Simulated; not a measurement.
Eight cases of atomisation energy with Al to Br (electronic energies, kcal/mol), geometries: B3LYP-D3(BJ)/def2-TZVP. Functionals by the program in def2-TZVPD; columns hold the difference against the high level (AFQMC by cisd_afqmc): A = CCSD(T)/CBS(cc-pV(T+d)Z,cc-pV(Q+d)Z) + [CCSDT(Q) - CCSD(T)]/cc-pV(D+d)Z + core + X2C; B = CCSD(T)/CBS(cc-pVTZ,cc-pVQZ) + [CCSDT(Q) - CCSD(T)]/cc-pVDZ; C = CCSD(T)/CBS(def2-TZVPP,def2-QZVPP) + [CCSDT(Q) - CCSD(T)]/def2-TZVPP + [CCSDTQ - CCSDT(Q)]/def2-SVP. The cases were drawn at random from those of this class that have a high level and all functionals, leaving out states under which another spin lies or may lie. Left out are anions, K, Ca, elements past Kr, ionisation of Li, Na and Mg, pi-pi* triplets of linear molecules and other triplets made from a closed-shell parent. Runs that doubt their state, and full CI more than 15 mEh from coupled cluster, are set aside; a case stays where another high level and all functionals remain. AFQMC serves as high level only in triple zeta or larger, with a steady walk, a bar under 0.8 kcal/mol and agreement with other high levels or trials where they ran; where none ran, an unstable determinant or (outside 3d species) a high T1 diagnostic also bars it, so strongly correlated cases are thinned. No case was kept or dropped by the size of a functional's miss. Each difference is the functional minus the high level; affinities count positive where energy is released, gaps as the second state minus the first. Open shells are spin-unrestricted; no spin-orbit coupling. Correlated methods leave the cores frozen (noble-gas shells, and filled d and f shells in the p block). Rows without X2C or -DK are non-relativistic. CBS(X,Y): correlation extrapolated as X^-3, Hartree-Fock from the larger set. A bracket is a step between two methods taken in the basis named. The functionals are non-relativistic, so their misses hold any scalar relativity. '+ core + X2C': CCSD(T) terms for core correlation (cc-pwCVTZ, 1s frozen past Ne) and scalar relativity (cc-pVTZ-DK). Where a partner has so few electrons that a lower coupled-cluster level is exact, that level stands in. Spin-orbit terms, left out, reach several kcal/mol for Br and I, and more for heavier atoms. The UHF reference of CH3OSi (O=C[SiH2], doublet) is spin-contaminated (<S^2> up to 0.11 over the pure value in the sets run). The UHF reference of C2H5Si (C=C[SiH2], doublet) is spin-contaminated (<S^2> up to 0.16 over the pure value in the sets run). The UHF reference of C2H5Si ([CH]=C[SiH3], doublet) is spin-contaminated (<S^2> up to 0.17 over the pure value in the sets run).

```
case                                           level  value   PBE  PBE0  CAM-B3LYP
---------------------------------------------  -----  -----  ----  ----  ---------
CH3OSi (SMILES O=C[SiH2], doublet)                 A  486.7  13.7  -1.7        0.1
C2H5Si (SMILES [SiH2]C=C, doublet)                 A  679.5   7.0  -0.9       -0.7
GaN2H5 (SMILES [NH2][GaH][NH2])                    B  588.5   3.6  -9.2        1.4
C2H4OS (2-sulfanylacetaldehyde, SMILES O=CCS)      A  734.1  18.5  -1.1       -4.6
H2SiOCl (SMILES [SiH](Cl)O, doublet)               A  385.7   1.4  -7.0       -4.7
BAs2H4 (SMILES [AsH]B[AsH2], doublet)              B  424.7  13.0   4.8        8.8
AlH2Br (SMILES [AlH2][Br])                         C  235.4  -8.6  -7.7       -4.7
C2H5Si (SMILES [CH]=C[SiH3], doublet)              A  659.8   4.7  -2.5       -0.4
```

Over these rows, PBE: mean +6.7, mean absolute 8.8, median absolute 7.8, largest +18.5; PBE0: mean -3.2, mean absolute 4.4, median absolute 3.7, largest -9.2; CAM-B3LYP: mean -0.6, mean absolute 3.2, median absolute 3.0, largest +8.8 kcal/mol. PBE lies above in 7 and below in 1 of the eight.
